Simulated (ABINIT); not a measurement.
ABINIT run on Li2Se (P1, 3 atoms in the cell): self-consistent single point.

Method of the run: PBE, norm-conserving pseudopotentials (PseudoDojo nc-sr-05 PBE standard) (plane waves; ABINIT).

The change in words: lattice scaled by 0.98. Reference geometry:
```yaml
crystal:
  lattice:
    - [0.00000, 3.00000, 3.00000]
    - [3.00000, 0.00000, 3.00000]
    - [3.00000, 3.00000, 0.00000]
  atoms:
    - { symbol: Li, position: [0.25489, 0.25246, 0.24099] }
    - { symbol: Li, position: [0.74785, 0.73969, 0.75816] }
    - { symbol: Se, position: [0.99726, 0.00785, 0.00085] }
```

Reference input (self-consistent single point, DFT, PBE, plane waves, norm-conserving pseudopotentials (PseudoDojo nc-sr-05 PBE standard)): pseudos = [Li.upf, Se.upf]; ecut = 86 Ry; ixc = 11; occopt = 3; tsmear = 0.00073499 Ha; ngkpt = 5 5 5; nshiftk = 1; shiftk = 0 0 0; potentials = PseudoDojo nc-sr-05 PBE standard; nband = 16; kptopt = 1; nstep = 80. This run's input differs from it in these lines:

```diff
@@ -3,3 +3,3 @@
 pseudos "Li.upf, Se.upf"
-acell 8.0174289438 8.0174289438 8.0174289438
+acell 7.8570803650 7.8570803650 7.8570803650
 rprim
```

Output, abridged:

```
--- !BeginCycle
solver: {iscf: 7, nstep: 80, nline: 4, wfoptalg: 0, }
tolerances: {tolvrs: 1.00E-12, }
...

     iter   Etot(hartree)      deltaE(h)  residm     vres2
 ETOT  1  -134.84824408201    -1.348E+02 2.452E+00 2.253E+01
 ETOT  2  -135.77693319985    -9.287E-01 3.903E-02 5.581E+01
 ETOT  3  -135.78191758593    -4.984E-03 6.062E-03 1.287E+01
 ETOT  4  -135.78343372720    -1.516E-03 4.710E-03 3.266E-02
 ETOT  5  -135.78343477632    -1.049E-06 1.030E-03 7.140E-03
   [... 4 lines left out ...]
 ETOT 10  -135.78343514833    -3.294E-11 4.740E-04 6.890E-10
 ETOT 11  -135.78343514833    -2.444E-12 1.870E-04 4.865E-11
 ETOT 12  -135.78343514833     8.811E-13 1.923E-04 2.882E-12
 ETOT 13  -135.78343514833     5.116E-13 7.175E-05 3.319E-13
 At SCF step   13       vres2   =  3.32E-13 < tolvrs=  1.00E-12 =>converged.

 Cartesian components of stress tensor (hartree/bohr^3)
  sigma(1 1)= -8.48205651E-05  sigma(3 2)= -1.82848070E-06
  sigma(2 2)= -8.58629546E-05  sigma(3 1)= -6.84434392E-06
  sigma(3 3)= -8.61100351E-05  sigma(2 1)=  1.14662016E-05

 ----iterations are completed or convergence reached----

 reduced coordinates (array xred) for    3 atoms
       0.254894000000      0.252460000000      0.240988000000
       0.747849000000      0.739688000000      0.758165000000
       0.997257000000      0.007852000000      0.000847000000
 cartesian forces (eV/Angstrom) at end:
    1      0.09920830500673     0.03238168676270    -0.05310026150212
    2      0.06406472401653    -0.08010395158508     0.15148654260899
   [... lines left out ...]
 Fermi (or HOMO) energy (eV) =   2.00415   Average Vxc (eV)=  -8.78097
   [... lines left out ...]
total_energy        : -1.35783435148327E+02
total_energy_eV     : -3.69485517565053E+03
band_energy         : -2.33962529140915E+01
...

-Cartesian components of stress tensor (GPa)         [Pressure=  2.5184E+00 GPa]
- sigma(1 1)= -2.49550676E+00  sigma(3 2)= -5.37957504E-02
- sigma(2 2)= -2.52617491E+00  sigma(3 1)= -2.01367516E-01
- sigma(3 3)= -2.53344427E+00  sigma(2 1)=  3.37347241E-01

 Calculation completed.
```

The run converged in 13 iterations. Against the reference run the free energy goes up by 8.6 meV/atom, the pressure goes from 0.18 to 2.52 GPa, the largest force goes from 0.162 to 0.197 eV/Å and the gap on the mesh goes from 3.181 to 3.144 eV.

The starting cell has typed, rounded lattice constants, without a prior relaxation at this level. Its atoms were displaced at random from the sites of space group no. 225. For this run, on top of that: lattice scaled by 0.98.

Cost on one core of a shared machine: roughly 3 min.
